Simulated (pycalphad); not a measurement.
CALPHAD calculation (pycalphad, COST 507 light-alloy database (1999)), 1 atm. The data set is of 1999 and partly superseded.

Molar enthalpy of Al-0.7216Zn-8.434Sn (wt.%) in equilibrium (SER reference):

```csv
T (K),H (kJ/mol),phases
1100,34.50,LIQUID
1060,33.24,LIQUID
1020,31.97,LIQUID
980,30.70,LIQUID
940,29.44,LIQUID
900,20.92,FCC_A1 + LIQUID
860,16.70,FCC_A1 + LIQUID
820,14.97,FCC_A1 + LIQUID
780,13.63,FCC_A1 + LIQUID
740,12.36,FCC_A1 + LIQUID
700,11.13,FCC_A1 + LIQUID
660,9.94,FCC_A1 + LIQUID
620,8.77,FCC_A1 + LIQUID
580,7.63,FCC_A1 + LIQUID
540,6.51,FCC_A1 + LIQUID
500,5.26,FCC_A1 + BCT_A5
460,4.18,FCC_A1 + BCT_A5
420,3.13,FCC_A1 + BCT_A5
380,2.09,FCC_A1 + BCT_A5
```

Cooling from 940 K to 500 K, across the freezing range, releases 24.2 kJ/mol, or 834 J/g. The slope is 32 J/(mol K) in the liquid and 27 J/(mol K) just below the solidus, where it includes any heat of precipitation. Liquidus 920 K, solidus 500 K. Changes were sought between steps of 40 K, so a narrower field can be missed.

FCC_A1 is fcc; BCT_A5 is bct (Sn).
